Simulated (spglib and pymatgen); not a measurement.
Space group P-3m1 (No. 164); a = b = 3.795 Å, c = 6.782 Å, α = β = 90.00°, γ = 120.00°

```json
[
 {"atom": "Ca", "site": "1a", "symmetry": "-3m.", "x": "0.0000", "y": "0.0000", "z": "0.0000"},
 {"atom": "Mn", "site": "2d", "symmetry": "3m.", "x": "0.6667", "y": "0.3333", "z": "0.3833"},
 {"atom": "P", "site": "2d", "symmetry": "3m.", "x": "0.3333", "y": "0.6667", "z": "0.2820"}
]
```

**Question.** What layers does a cut along (012) meet, and what is the surface unit cell?

**Answer.** Surface mesh 3.795 Å × 9.444 Å, angle 90.0°, area 35.84 Å². The stacking repeats (up to a lateral shift) every 2.360 Å. Layers (atoms within 0.1 Å grouped), per mesh:

| layer | height (Å) | atoms | gap to next (Å) |
|---|---|---|---|
| 1 | 0.00 | P | 0.31 |
| 2 | 0.31 | Mn | 0.24 |
| 3 | 0.54 | Ca | 0.24 |
| 4 | 0.78 | Mn | 0.31 |
| 5 | 1.09 | P | 1.27 |

The structure is the DFT-relaxed one (GGA, GGA+U or r2SCAN) of Materials Project entry mp-6953. Analysis: spglib and pymatgen, 0.01 Å.
